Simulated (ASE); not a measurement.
## SiC: finite-temperature simulation (300 K)

System: SiC (zinc blende; 3C polytype), cell Si32C32, begun in the crystal structure [in the run: it stayed crystalline; mean temperature 296 K (target 300 K); density 3.17 g/cm³].

Computed with ASE with the machine-learned potential CHGNet 0.3.0.

```
Item                                                              Value
---------------  ------------------------------------------------------
number of atoms                                                      64
time step                                 1.0 fs; target pressure 0 GPa
sampled time     3.0 ps (NVE); in preparation the cell's shape was held
```

```json
{
 "mean_temperature": "296 K",
 "mean_pressure": "0.01 ± 0.01 GPa",
 "volume_per_atom": "10.5 Å³",
 "density": "3.17 g/cm³",
 "first peak of g(C-C)": "3.10 Å, height 11.9",
 "first peak of g(C-Si)": "1.90 Å, height 13.8",
 "first minimum of g(C-Si)": "near 2.6 Å (within a stretch where g is nil)",
 "first peak of g(Si-Si)": "3.10 Å, height 10.7",
 "coordination of C (bonds up to C-Si 2.62 Å)": "4.00 (4-fold 100 %)",
 "coordination of Si (bonds up to C-Si 2.62 Å)": "4.00 (4-fold 100 %)",
 "C-Si-C angle": "mean 109°, spread 4°, most frequent near 110°",
 "Si-C-Si angle": "mean 109°, spread 4°, most frequent near 110°",
 "state": "no diffusion is seen within 3.0 ps, and the crystal keeps its order",
 "mean vibrational (phonon) frequency": "13.1 THz",
 "list of vibrational (phonon) peaks (above a quarter of the tallest; of peaks within two resolution widths the taller alone)": "5.6, 8.2, 13.3, 16.9, 19.8 THz (resolution 0.7 THz)"
}
```

Preparation: settle: 1200 steps of 1.0 fs, 300 K, Langevin with a Berendsen-type barostat every 10 steps; hold: 300 steps, 300 K, NVT (Langevin) at the mean cell. A crystal that survives a few picoseconds in a small periodic cell needn't be the stable phase at this temperature. Nuclei are classical, so zero-point motion is missing.

Averages come from a short run of a small periodic cell.

The run took around 60 core-minutes (rough).
